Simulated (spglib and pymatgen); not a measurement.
Film: Mg, I4/mmm (No. 139), a = b = 3.6720 Å, c = 3.3588 Å, α = β = γ = 90.00°.

Substrate: InP, F-43m (No. 216), a = b = c = 5.9039 Å, α = β = γ = 90.00°; face (111).

Question: Find a small coincidence cell for low-index faces of Mg on InP (111), and its misfit.

Answer: Several could match; the one computed here: lattice matching after Zur and McGill, cells up to 250 Å², about 3 % in length and 1 % in angle, strain as put on the film; geometry alone, chemistry at the interface ignored.

```
film face  film meshes  substrate meshes  area (Å²)  side 1 (Å)  side 2 (Å)  angle (°)  strain 1 (%)  strain 2 (%)
---------  -----------  ----------------  ---------  ----------  ----------  ---------  ------------  ------------
(001)                8                 7      105.7        7.23       15.05       76.1          -1.5          -0.6
(100)               10                 8      120.7        7.23       16.70       90.0          -1.5          -0.6
(110)               20                12      181.1       12.52       14.46       90.0          +1.3          +2.5
(101)               12                 7      105.7        7.23       15.05       76.1          -1.5          -2.1
```

InP: Coordinates from mp-20351 of the Materials Project (computed, not measured).

Coordinates from mp-1056351 of the Materials Project (computed, not measured). Worked out with spglib and pymatgen to 0.01 Å.
